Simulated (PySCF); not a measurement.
Gas-phase reaction: ZnH₂ + 2 F₂ ⇌ ZnF₂ + 2 HF

Method: PySCF energies plus ideal-gas RRHO corrections (1 bar). † marks an energy on the PBE0/def2-TZVP geometry and frequencies; other levels use their own. 6-31G* has spherical d functions here. All species are closed-shell singlets. Zn: all electrons, no relativistic terms. ZnH₂: computed as isolated molecules; such fragments, hydroxides, amides, oligomers or adducts are transient or little studied in the gas.

```json
[
 {"level": "HF/6-31G*", "ΔH°(298 K), kJ": "(withheld)"},
 {"level": "PBE/def2-SVP", "ΔH°(298 K), kJ": "-1037"},
 {"level": "PBE0/def2-TZVP", "ΔH°(298 K), kJ": "(withheld)"},
 {"level": "r2SCAN/def2-TZVP†", "ΔH°(298 K), kJ": "-1148"},
 {"level": "LDA/def2-TZVP†", "ΔH°(298 K), kJ": "-1134"},
 {"level": "ωB97M-V/def2-TZVP†", "ΔH°(298 K), kJ": "(withheld)"},
 {"level": "ωB97X-V/def2-TZVP†", "ΔH°(298 K), kJ": "-1154"}
]
```

Q: Fill in the missing entries.

A: 
- HF/6-31G*, ΔH°(298 K), kJ: -1227
- PBE0/def2-TZVP, ΔH°(298 K), kJ: -1155
- ωB97M-V/def2-TZVP†, ΔH°(298 K), kJ: -1156
